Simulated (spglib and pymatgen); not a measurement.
# NdSnAu structure problem

Given:

```yaml
crystal:
  lattice:
    - [4.74810, 0.00000, 0.00000]
    - [-2.37405, 4.11198, 0.00000]
    - [0.00000, 0.00000, 7.93426]
  atoms:
    - { symbol: Nd, position: [0.00000, 0.00000, 0.50000] }
    - { symbol: Nd, position: [0.00000, 0.00000, 0.00000] }
    - { symbol: Sn, position: [0.66667, 0.33333, 0.75000] }
    - { symbol: Sn, position: [0.33333, 0.66667, 0.25000] }
    - { symbol: Au, position: [0.66667, 0.33333, 0.25000] }
    - { symbol: Au, position: [0.33333, 0.66667, 0.75000] }
```

Task: Determine the space group and list the independent atoms.

Result: Hexagonal, point group 6/mmm, Pearson symbol hP6; the primitive cell holds 6 atoms. Sites, in one of the equivalent choices of origin:

Space group P6₃/mmc (No. 194); a = 4.7481 Å, b = 4.7481 Å, c = 7.9343 Å, α = 90.00°, β = 90.00°, γ = 120.00°

| atom | site | symmetry | x | y | z |
|---|---|---|---|---|---|
| Nd | 2a | -3m. | 0.0000 | 0.0000 | 0.0000 |
| Sn | 2c | -6m2 | 0.3333 | 0.6667 | 0.2500 |
| Au | 2d | -6m2 | 0.6667 | 0.3333 | 0.2500 |

The structure is the DFT-relaxed one (GGA, GGA+U or r2SCAN) of Materials Project entry mp-1077772. (spglib and pymatgen; tolerance 0.01 Å.)
